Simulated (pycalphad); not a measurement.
Source of the numbers: pycalphad with the COST 507 light-alloy database (1999); pressure 1 atm. The data set is of 1999 and partly superseded.

Molar enthalpy of Al-4.62Sn (at.%) in equilibrium (SER reference):

```json
[
 {"T (K)": "1100", "H (kJ/mol)": "34.88", "phases": "liquid"},
 {"T (K)": "1060", "H (kJ/mol)": "33.62", "phases": "liquid"},
 {"T (K)": "1020", "H (kJ/mol)": "32.36", "phases": "liquid"},
 {"T (K)": "980", "H (kJ/mol)": "31.09", "phases": "liquid"},
 {"T (K)": "940", "H (kJ/mol)": "29.83", "phases": "liquid"},
 {"T (K)": "920", "H (kJ/mol)": "29.20", "phases": "liquid"},
 {"T (K)": "900", "H (kJ/mol)": "25.35", "phases": "liquid + fcc"},
 {"T (K)": "860", "H (kJ/mol)": "17.51", "phases": "fcc + liquid"},
 {"T (K)": "820", "H (kJ/mol)": "15.45", "phases": "fcc + liquid"},
 {"T (K)": "780", "H (kJ/mol)": "14.00", "phases": "fcc + liquid"},
 {"T (K)": "740", "H (kJ/mol)": "12.66", "phases": "fcc + liquid"},
 {"T (K)": "700", "H (kJ/mol)": "11.39", "phases": "fcc + liquid"},
 {"T (K)": "660", "H (kJ/mol)": "10.16", "phases": "fcc + liquid"},
 {"T (K)": "620", "H (kJ/mol)": "8.97", "phases": "fcc + liquid"},
 {"T (K)": "580", "H (kJ/mol)": "7.81", "phases": "fcc + liquid"},
 {"T (K)": "540", "H (kJ/mol)": "6.68", "phases": "fcc + liquid"},
 {"T (K)": "500", "H (kJ/mol)": "5.24", "phases": "fcc + bct (Sn)"},
 {"T (K)": "480", "H (kJ/mol)": "4.69", "phases": "fcc + bct (Sn)"},
 {"T (K)": "460", "H (kJ/mol)": "4.15", "phases": "fcc + bct (Sn)"},
 {"T (K)": "420", "H (kJ/mol)": "3.09", "phases": "fcc + bct (Sn)"},
 {"T (K)": "380", "H (kJ/mol)": "2.05", "phases": "fcc + bct (Sn)"}
]
```

Cooling from 920 K to 500 K, across the freezing range, releases 24.0 kJ/mol, or 768 J/g. The slope is 32 J/(mol K) in the liquid and 27 J/(mol K) just below the solidus, where it includes any heat of precipitation. Liquidus 908 K, solidus 502 K. Changes were sought between steps of 20 K, so a narrower field can be missed.
